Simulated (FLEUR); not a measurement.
# Fe2/Cr2/Fe2 (001) trilayer: parallel and opposed starts, part 2 of 2

Does Fe2/Cr2/Fe2 (001) trilayer prefer parallel or opposed moments?

FLEUR MaX-R8.1; PBE; all-electron FLAPW film, Dirac cores, scalar-relativistic bands.

So far. Step 2 (Start 1: ferro ++++): After 49 cycles the largest moment stands at 2.91 μB.

## 3. Order 2, typed as antiferro ++--

Another pattern of signs weighs the neighbour shells otherwise.

Input file inp.xml:

```
<?xml version="1.0" encoding="UTF-8" standalone="no"?>
<fleurInput fleurInputVersion="0.39">
   <comment>
      Fe4Cr2
   </comment>
   <calculationSetup>
      <cutoffs Kmax="3.68" Gmax="11.0" GmaxXC="11.0" numbands="0"/>
      <scfLoop itmax="170" minDistance="0.00001" maxIterBroyd="15" imix="Anderson" alpha="0.03" precondParam="0.0" spinf="2.0" sdNocoIR="T"/>
      <coreElectrons ctail="T" frcor="F" kcrel="0" coretail_lmax="0"/>
      <xcFunctional name="pbe" relativisticCorrections="F"/>
      <magnetism jspins="2"/>
      <soc l_soc="F" theta="0.0" phi="0.0" spav="F"/>
      <expertModes spex="0" secvar="F"/>
      <geometryOptimization l_f="F" forcealpha="1.0" forcemix="BFGS" epsdisp="0.00001" epsforce="0.00001"/>
      <ldaU l_linMix="F" mixParam="0.05" spinf="1.0"/>
   </calculationSetup>
   <cell>
      <bzIntegration valenceElectrons="92.0" mode="hist" fermiSmearingEnergy="0.00183747">
         <kPointListSelection listName="default-1"/>
         <xi:include xmlns:xi="http://www.w3.org/2001/XInclude" href="kpts.xml"> </xi:include>
      </bzIntegration>
      <xi:include xmlns:xi="http://www.w3.org/2001/XInclude" href="sym.xml"> </xi:include>
      <filmLattice scale="1.0" dVac="18.8" dTilda="21.3">
         <bravaisMatrixFilm>
            <row-1>    5.4159550731035999     0.0000000000000000</row-1>
            <row-2>    0.0000000000000000     5.4159550731035999</row-2>
         </bravaisMatrixFilm>
         <vacuumEnergyParameters vacuum="1" spinUp="-.25" spinDown="-.25"/>
         <vacuumEnergyParameters vacuum="2" spinUp="-.25" spinDown="-.25"/>
      </filmLattice>
   </cell>
   <atomSpecies>
      <species name="Iron (Fe) 2.801" element="Fe" atomicNumber="26">
         <mtSphere radius="2.23" gridPoints="737" logIncrement="0.016"/>
         <atomicCutoffs lmax="8" lnonsphr="6"/>
         <electronConfig flipSpins="F">
            <coreConfig>(1s1/2) (2s1/2) (2p1/2) (2p3/2)</coreConfig>
            <valenceConfig>(3s1/2) (3p1/2) (3p3/2) (4s1/2) (3d3/2) (3d5/2)</valenceConfig>
            <stateOccupation state="(3d3/2)" spinUp="1.4005" spinDown="0.9995"/>
            <stateOccupation state="(3d5/2)" spinUp="3.0" spinDown="0.6"/>
         </electronConfig>
         <energyParameters s="4" p="4" d="3" f="4"/>
         <lo type="SCLO" l="0" n="3" eDeriv="0"/>
         <lo type="SCLO" l="1" n="3" eDeriv="0"/>
      </species>
      <species name="Chromium (Cr)" element="Cr" atomicNumber="24">
         <mtSphere radius="2.23" gridPoints="737" logIncrement="0.016"/>
         <atomicCutoffs lmax="8" lnonsphr="6"/>
         <electronConfig flipSpins="F">
            <coreConfig>(1s1/2) (2s1/2) (2p1/2) (2p3/2)</coreConfig>
            <valenceConfig>(3s1/2) (3p1/2) (3p3/2) (4s1/2) (3d3/2) (3d5/2)</valenceConfig>
            <stateOccupation state="(4s1/2)" spinUp="0.500000" spinDown="0.500000"/>
            <stateOccupation state="(3d3/2)" spinUp="1.000000" spinDown="1.000000"/>
            <stateOccupation state="(3d5/2)" spinUp="1.500000" spinDown="1.500000"/>
         </electronConfig>
         <energyParameters s="4" p="4" d="3" f="4"/>
         <lo type="SCLO" l="0" n="3" eDeriv="0"/>
         <lo type="SCLO" l="1" n="3" eDeriv="0"/>
      </species>
      <species name="Iron (Fe) -2.801" element="Fe" atomicNumber="26">
         <mtSphere radius="2.23" gridPoints="737" logIncrement="0.016"/>
         <atomicCutoffs lmax="8" lnonsphr="6"/>
         <electronConfig flipSpins="F">
            <coreConfig>(1s1/2) (2s1/2) (2p1/2) (2p3/2)</coreConfig>
            <valenceConfig>(3s1/2) (3p1/2) (3p3/2) (4s1/2) (3d3/2) (3d5/2)</valenceConfig>
            <stateOccupation state="(3d3/2)" spinUp="0.9995" spinDown="1.4005"/>
            <stateOccupation state="(3d5/2)" spinUp="0.6" spinDown="3.0"/>
         </electronConfig>
         <energyParameters s="4" p="4" d="3" f="4"/>
         <lo type="SCLO" l="0" n="3" eDeriv="0"/>
         <lo type="SCLO" l="1" n="3" eDeriv="0"/>
      </species>
   </atomSpecies>
   <atomGroups>
      <atomGroup species="Iron (Fe) 2.801">
         <filmPos label="                   1">.0000000000 .0000000000 -6.7699319834</filmPos>
         <force calculate="T" relaxXYZ="TTT"/>
      </atomGroup>
      <atomGroup species="Iron (Fe) 2.801">
         <filmPos label="                   2">1.000/2.000 1.000/2.000 -4.0619591901</filmPos>
         <force calculate="T" relaxXYZ="TTT"/>
      </atomGroup>
      <atomGroup species="Chromium (Cr)">
         <filmPos label="                   3">.0000000000 .0000000000 -1.3539863967</filmPos>
         <force calculate="T" relaxXYZ="TTT"/>
      </atomGroup>
      <atomGroup species="Chromium (Cr)">
         <filmPos label="                   4">1.000/2.000 1.000/2.000 1.3539863967</filmPos>
         <force calculate="T" relaxXYZ="TTT"/>
      </atomGroup>
      <atomGroup species="Iron (Fe) -2.801">
         <filmPos label="                   5">.0000000000 .0000000000 4.0619591901</filmPos>
         <force calculate="T" relaxXYZ="TTT"/>
      </atomGroup>
      <atomGroup species="Iron (Fe) -2.801">
         <filmPos label="                   6">1.000/2.000 1.000/2.000 6.7699319834</filmPos>
         <force calculate="T" relaxXYZ="TTT"/>
      </atomGroup>
   </atomGroups>
   <output dos="F" band="F" slice="F">
      <bandDOS minEnergy="-.5*Htr" maxEnergy="0.5*Htr" sigma="0.015" storeEVData="T"/>
      <plotting iplot="0" polar="F">
         <plot TwoD="T" vec1="  1.0  0.0  0.0" vec2="  0.0  1.0  0.0" vec3="  0.0  0.0  1.0" zero="  0.0  0.0 -0.5" file="plot"/>
      </plotting>
      <moessbauerParams electricFieldGradient="F" isomerShift="F" coreHyperfine="F" valenceHyperfine="F"/>
   </output>
</fleurInput>
```

Input file crystal.txt:

```
Fe4Cr2
&input film=T cartesian=F /
2.86600000000  0.00000000000  0.00000000000
0.00000000000  2.86600000000  0.00000000000
0.00000000000  0.00000000000  1.00000000000
1.8897261246
1.0 1.0 1.0

6
26 0.00000000000  0.00000000000  -6.76993198344 : 2.801
26 0.50000000000  0.50000000000  -4.06195919006 : 2.801
24 0.00000000000  0.00000000000  -1.35398639669
24 0.50000000000  0.50000000000  1.35398639669
26 0.00000000000  0.00000000000  4.06195919006 : -2.801
26 0.50000000000  0.50000000000  6.76993198344 : -2.801

&kpt div1=20 div2=20 div3=1 gamma=T /
```

Started as:

```sh
$ OMP_NUM_THREADS=1 inpgen -f crystal.txt > inpgen.log  # inp.xml is then edited as shown
$ OMP_NUM_THREADS=1 mpirun -n 4 fleur_MPI > fleur.log
```

The log of the run:

```text
[banner, memory and clock lines left out]
Welcome to FLEUR        (www.flapw.de)
      MaX-Release 8.1          (www.max-centre.eu)

 ========== k-point set info ==========
 Selected k-point list: default-1
 k-point list type: mesh
 0 x 0 x 0
 Number of k points: 68

 ------------Calculation Setup---------------------------
 Number of PE/node        :            4
 Number of OMP-threads    :            1
 k-points in parallel     :            4
 pe's per k-point         :            1
 No of k-point loops      :           17
 Eigenvalue solver        :       lapack
 Number of basis functions:          580
 Approximate size of matrices (H+S) per k-point:         0.010 GB
 Iteration:     1   Distance:      49.40766257 me/bohr^3
 Iteration:     2   Distance:      27.76911645 me/bohr^3
 Iteration:     3   Distance:      20.95436676 me/bohr^3
 Iteration:     4   Distance:      18.39401827 me/bohr^3
 Iteration:     5   Distance:      16.01031673 me/bohr^3
 Iteration:     6   Distance:      10.09902287 me/bohr^3
 Iteration:     7   Distance:      12.01309041 me/bohr^3
 Iteration:     8   Distance:      13.80609060 me/bohr^3
 Iteration:     9   Distance:       6.44781765 me/bohr^3
 Iteration:    10   Distance:       6.91578842 me/bohr^3
[... 133 iterations left out ...]
 Iteration:   144   Distance:       0.00002246 me/bohr^3
 Iteration:   145   Distance:       0.00002080 me/bohr^3
 Iteration:   146   Distance:       0.00002079 me/bohr^3
 Iteration:   147   Distance:       0.00002050 me/bohr^3
 Iteration:   148   Distance:       0.00002031 me/bohr^3
 Iteration:   149   Distance:       0.00001372 me/bohr^3
 Iteration:   150   Distance:       0.00001275 me/bohr^3
 Iteration:   151   Distance:       0.00001077 me/bohr^3
 Iteration:   152   Distance:       0.00001446 me/bohr^3
 Iteration:   153   Distance:       0.00000770 me/bohr^3

 ********************************************************************
 Run finished successfully
 Stop message:
   all done
 ********************************************************************

--- out.xml (last complete iteration) ---
<iteration numberForCurrentRun="  153" overallNumber="  153">
         [... left out ...]
         <bandgap value="0.0000948383" units="eV"/>
         <sumValenceSingleParticleEnergies value="-118.4494132870" units="Htr"/>
         <FermiEnergy value="-0.1361448766" units="Htr"/>
         <valenceDensity>
            <mtCharges spin="1">
               <mtCharge atomType="1" total="8.7082069" s="1.1742198" p="3.0933737" d="4.4330380" f="0.0058629"/>
               <mtCharge atomType="2" total="8.3770038" s="1.1862817" p="3.1565331" d="4.0215141" f="0.0099504"/>
               <mtCharge atomType="3" total="5.8058151" s="1.1447656" p="3.1278761" d="1.5172735" f="0.0127072"/>
               <mtCharge atomType="4" total="6.6765968" s="1.1565320" p="3.1432958" d="2.3638988" f="0.0106262"/>
               <mtCharge atomType="5" total="6.3767887" s="1.1808295" p="3.1788138" d="2.0046027" f="0.0102532"/>
               <mtCharge atomType="6" total="5.7975303" s="1.1570840" p="3.0972140" d="1.5369527" f="0.0051628"/>
            </mtCharges>
            <mtCharges spin="2">
               <mtCharge atomType="1" total="5.7975303" s="1.1570840" p="3.0972140" d="1.5369527" f="0.0051628"/>
               <mtCharge atomType="2" total="6.3767889" s="1.1808295" p="3.1788138" d="2.0046029" f="0.0102532"/>
               <mtCharge atomType="3" total="6.6765967" s="1.1565320" p="3.1432958" d="2.3638987" f="0.0106262"/>
               <mtCharge atomType="4" total="5.8058151" s="1.1447656" p="3.1278761" d="1.5172735" f="0.0127072"/>
               <mtCharge atomType="5" total="8.3770039" s="1.1862818" p="3.1565331" d="4.0215142" f="0.0099504"/>
               <mtCharge atomType="6" total="8.7082069" s="1.1742198" p="3.0933737" d="4.4330381" f="0.0058629"/>
            </mtCharges>
            <spinDependentCharge spin="1" total="46.0000000" interstitial="4.1399459" mtSpheres="41.7419415" vacuum1="0.0446800" vacuum2="0.0734325"/>
            <spinDependentCharge spin="2" total="46.0000003" interstitial="4.1399459" mtSpheres="41.7419419" vacuum1="0.0734324" vacuum2="0.0446800"/>
            <totalCharge value="92.0000002257"/>
         </valenceDensity>
         [... left out ...]
         <magneticMomentsInMTSpheres units="muBohr">
            <globalMagMoment atomType="1" vec="0.00000   0.00000   2.91068"/>
            <localMagMoment atomType="1" vec="0.00000   0.00000   2.91068"/>
            <globalMagMoment atomType="2" vec="0.00000   0.00000   2.00021"/>
            <localMagMoment atomType="2" vec="0.00000   0.00000   2.00021"/>
            <globalMagMoment atomType="3" vec="0.00000   0.00000  -0.87078"/>
            <localMagMoment atomType="3" vec="0.00000   0.00000  -0.87078"/>
            <globalMagMoment atomType="4" vec="0.00000   0.00000   0.87078"/>
            <localMagMoment atomType="4" vec="0.00000   0.00000   0.87078"/>
            <globalMagMoment atomType="5" vec="0.00000   0.00000  -2.00022"/>
            <localMagMoment atomType="5" vec="0.00000   0.00000  -2.00022"/>
            <globalMagMoment atomType="6" vec="0.00000   0.00000  -2.91068"/>
            <localMagMoment atomType="6" vec="0.00000   0.00000  -2.91068"/>
         </magneticMomentsInMTSpheres>
         [... left out ...]
         <totalEnergy value="    -7192.8732590710" units="Htr">
            <sumOfEigenvalues value="    -4238.9701702199">
               <coreElectrons value="-4120.5207569329"/>
               <valenceElectrons value="-118.4494132870"/>
            </sumOfEigenvalues>
            <densityCoulombPotentialIntegral value="-11108.8638837310"/>
            <densityEffectivePotentialIntegral value="-11525.7305622463"/>
            <chargeDenXCDenIntegral value="-321.2468910515"/>
            <FockExchangeEnergyValence value="0.0000000000"/>
            <FockExchangeEnergyCore value="0.0000000000"/>
         [... left out ...]
            <tkbTimesEntropy value="0.0030801422"/>
            <freeEnergy value="-7192.8763392132"/>
            <extrapolationTo0K value="-7192.8747991421"/>
         </totalEnergy>
         <densityConvergence units="me/bohr^3">
            <chargeDensity spin="1" distance="0.0000046237"/>
            <chargeDensity spin="2" distance="0.0000046873"/>
            <overallChargeDensity distance="0.0000052394"/>
            <spinDensity distance="0.0000076972"/>
         </densityConvergence>
      </iteration>
```

Wall time 31 min (4 MPI ranks of Arm Neoverse V1, shared host); peak memory 0.47 GiB; 2 h of CPU time.

Spin moment in the muffin-tin sphere by atom:

| atom | spin moment in the muffin-tin sphere (μB) |
| --- | --- |
| Fe1 | 2.91 |
| Fe2 | 2.00 |
| Cr3 | -0.87 |
| Cr4 | 0.87 |
| Fe5 | -2.00 |
| Fe6 | -2.91 |

This step gave:

```yaml
free_energy: -195728.1363 eV
program_s_band_gap_on_this_mesh_in_a_metal_only_a_level_spacing: 9.48e-5 eV
magnetization: 0 μB
final_state: antiferromagnetic
```

It lies 2.21 meV a seeded atom under the first start, and its largest moment is 2.91 μB against 2.91 μB.

## 4. Ranking

Free energies are divided by the number of seeded atoms.

Orders:

| start | final state | typed order kept | energy over the lowest (meV a seeded atom) | largest sphere moment (μB) | net moment (μB a primitive cell) | mesh matched | CPU time (s) |
| --- | --- | --- | --- | --- | --- | --- | --- |
| ferro ++++ | ferromagnetic, with opposed induced moments | yes | 2.213 | 2.91 | 8.872 | yes | 1099 |
| antiferro ++-- | antiferromagnetic | yes | 0 | 2.911 | 0 | yes | 7354 |

## 5. Results

```json
{
 "lowest state found": "antiferromagnetic (typed antiferro ++--)",
 "largest site spin moment": "2.91 μB",
 "next finished state": "ferromagnetic, with opposed induced moments, 2.21 meV a seeded atom higher"
}
```

In words: The lowest state found is antiferromagnetic, reached from the start antiferro ++--, with moments up to 2.91 μB. The two lowest states lie so close that the mesh, the functional or spin–orbit coupling could swap them. Only 2 starts were tried; other patterns of signs, canted and longer-period orders were not. With 4 seeded atoms in the first cell, sign patterns within that cell may remain untried.

[Logs and program files are shortened in this print: banners, set-up blocks, solver, clock and traceback lines can be left out without a mark of their own.]

[Logs are printed without paths, hosts, clocks, repeated set-up lines and the standing remarks that a program may print on its own settings, such as how far it seeks lower states.]

[Hosts, paths, dates, database ids (printed as entryN), source tags and the programs' standing remarks are cut or masked in the printed files.]

[Where a cell is said to come from a database of computed structures, the database is the Materials Project.]
